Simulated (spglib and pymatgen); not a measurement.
**KBeF3 in P2₁2₁2₁**

```cif
data_Be4F12K4
_chemical_formula_sum 'K4 Be4 F12'
_space_group_name_H-M_alt 'P212121'
_space_group_IT_number 19
_space_group_name_Hall 'P 2ac 2ab'
_cell_length_a 4.45357
_cell_length_b 5.41615
_cell_length_c 11.98715
_cell_angle_alpha 90.000
_cell_angle_beta 90.000
_cell_angle_gamma 90.000
loop_
_atom_site_label
_atom_site_type_symbol
_atom_site_symmetry_multiplicity
_atom_site_Wyckoff_symbol
_atom_site_fract_x
_atom_site_fract_y
_atom_site_fract_z
_atom_site_occupancy
K1 K 4 a 0.27847 0.31700 0.35964 1
Be1 Be 4 a 0.15729 0.29976 0.07051 1
F1 F 4 a 0.23004 0.11876 0.16301 1
F2 F 4 a 0.23190 0.56936 0.09096 1
F3 F 4 a 0.80581 0.28539 0.04441 1
```

**Question.** How many optical modes are there at Γ, of which symmetry, and which show in IR and Raman spectra?

**Answer.** Point group 222, 20 atoms in the primitive cell, 60 modes. Γ = 15A + 15B1 + 15B2 + 15B3. Acoustic: B1 + B2 + B3. IR active: 14B1 + 14B2 + 14B3. Raman active: 15A + 14B1 + 14B2 + 14B3. Silent: none. (Labels as in phonopy's character tables, standard setting.)

Structure: Materials Project mp-1211678, relaxed with DFT. Analysis: spglib and pymatgen, 0.01 Å.
